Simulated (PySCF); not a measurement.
Gas-phase reaction: 6 SO = 3 S₂O + O₃

Method: PySCF energies plus ideal-gas RRHO corrections (1 bar). Table values come from the NASA 1993 polynomials. After a fit of one offset per element over all species, the range-separated, M06-2X, PBE0/def2-QZVP and CCSD(T)/def2-TZVPP enthalpies, where run, lie to one side of the table for S₂O (+20 kJ/mol), O₃ (+19 kJ/mol): a fault of the table's entry, another state or a shared error of the levels is possible; this was not checked at source. † marks an energy on the PBE0/def2-TZVP geometry and frequencies; other levels use their own. 6-31G* has spherical d functions here. Open shells (unrestricted): SO (multiplicity 3); the rest are closed-shell singlets. B3LYP is the form with VWN-RPA correlation. Strong static correlation: O₃. The table's entry may be an old estimate for SO, S₂O (not checked at source).

```json
[
 {"level": "table", "ΔH°(298 K), kJ": "-57.7"},
 {"level": "B3LYP/6-31G*", "ΔH°(298 K), kJ": "124.2"},
 {"level": "M06-2X/def2-TZVP†", "ΔH°(298 K), kJ": "78.3"},
 {"level": "PBE/def2-SVP", "ΔH°(298 K), kJ": "?"},
 {"level": "PBE0/def2-QZVP†", "ΔH°(298 K), kJ": "?"},
 {"level": "PBE0/def2-TZVP", "ΔH°(298 K), kJ": "46.3"},
 {"level": "ωB97X-V/def2-TZVP†", "ΔH°(298 K), kJ": "?"}
]
```

Fill in the missing entries.


- PBE/def2-SVP, ΔH°(298 K), kJ: -62.6
- PBE0/def2-QZVP†, ΔH°(298 K), kJ: 46.7
- ωB97X-V/def2-TZVP†, ΔH°(298 K), kJ: 79.5
